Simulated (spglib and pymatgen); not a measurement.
Given:

```xyz
16
Lattice="5.9269 0.0000 0.0000 0.0000 6.2392 0.0000 -1.3158 0.0000 5.7464" Properties=species:S:1:pos:R:3 pbc="T T T"
Li     1.6150     2.2532     1.8792
Li     2.9961     3.9860     3.8672
Li     3.6540     5.3729     0.9940
Li     0.9571     0.8664     4.7524
La     4.4859     2.6926     1.1161
La     0.1252     3.5466     4.6304
La     0.7831     5.8122     1.7571
La     3.8280     0.4270     3.9893
O      0.4984     1.4935     0.0768
O      4.1127     4.7457     5.6696
O      4.7706     4.6131     2.7964
O     -0.1595     1.6261     2.9500
O      2.3474     2.2949     4.5493
O      2.2637     3.9443     1.1971
O      1.6058     5.4145     4.0703
O      3.0053     0.8247     1.6761
```

Reduce this cell to its standard setting and name the space group.

Monoclinic, point group 2/m, Pearson symbol mP16; the primitive cell holds 16 atoms. Sites, in one of the equivalent choices of origin:

Space group P2₁/c (No. 14); a = 5.9269 Å, b = 6.2392 Å, c = 5.8952 Å, α = γ = 90.00°, β = 102.90°

| atom | site | symmetry | x | y | z |
|---|---|---|---|---|---|
| Li | 4e | 1 | 0.3451 | 0.3611 | 0.3270 |
| La | 4e | 1 | 0.8000 | 0.4316 | 0.1942 |
| O | 4e | 1 | 0.0871 | 0.2394 | 0.0134 |
| O | 4e | 1 | 0.5718 | 0.1322 | 0.2917 |

Coordinates from mp-1020057 of the Materials Project (computed, not measured). (spglib and pymatgen; tolerance 0.01 Å.)
